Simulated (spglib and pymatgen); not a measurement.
**TiSiOs: one structure**

```yaml
crystal:
  lattice:
    - [-3.54841, 5.58608, 3.23705]
    - [3.54841, -5.58608, 3.23705]
    - [3.54841, 5.58608, -3.23705]
  atoms:
    - { symbol: Ti, position: [0.09803, 0.04412, 0.55391] }
    - { symbol: Ti, position: [0.49021, 0.54412, 0.44609] }
    - { symbol: Ti, position: [0.49290, 0.01906, 0.97384] }
    - { symbol: Ti, position: [0.04522, 0.51906, 0.02616] }
    - { symbol: Ti, position: [0.92030, 0.66682, 0.75348] }
    - { symbol: Ti, position: [0.91334, 0.16682, 0.24652] }
    - { symbol: Si, position: [0.53898, 0.25710, 0.78188] }
    - { symbol: Si, position: [0.47522, 0.75710, 0.21812] }
    - { symbol: Si, position: [0.82807, 0.50246, 0.33977] }
    - { symbol: Si, position: [0.16269, 0.48830, 0.66023] }
    - { symbol: Si, position: [0.82807, 0.98830, 0.82561] }
    - { symbol: Si, position: [0.16269, 0.00246, 0.17439] }
    - { symbol: Os, position: [0.24481, 0.74481, 0.50000] }
    - { symbol: Os, position: [0.24481, 0.24481, 0.00000] }
    - { symbol: Os, position: [0.75120, 0.65963, 0.16251] }
    - { symbol: Os, position: [0.49712, 0.58869, 0.83749] }
    - { symbol: Os, position: [0.75120, 0.08869, 0.59157] }
    - { symbol: Os, position: [0.49712, 0.15963, 0.40843] }
```

Problem. Give it as an XYZ file.

Solution. 
```xyz
18
Lattice="-3.5484 5.5861 3.2371 3.5484 -5.5861 3.2371 3.5484 5.5861 -3.2371" Properties=species:S:1:pos:R:3 pbc="T T T"
Ti     1.7742     3.3953    -1.3329
Ti     1.7742     2.1907     1.9042
Ti     1.7742     8.0868    -1.4951
Ti     1.7742    -2.5008     1.7419
Ti     1.7742     5.6250     2.6985
Ti    -1.7742     5.5472     2.6985
Si     1.7742     5.9422     0.0460
Si     1.7742    -0.3562     3.2830
Si     0.0502     3.7169     3.2071
Si     3.4982     1.8692    -0.0299
Si     3.4982     3.7169     3.2071
Si     0.0502     1.8692    -0.0299
Os     3.5484     0.0000     1.5849
Os     0.0000     0.0000     1.5849
Os     0.2517     1.4193     4.0409
Os     3.2967     4.1668     0.8038
Os    -0.2517     7.0054     0.8038
Os     0.2517     4.1668     0.8038
```

Structure: Materials Project mp-1105654, relaxed with DFT. Worked out with spglib and pymatgen to 0.01 Å.
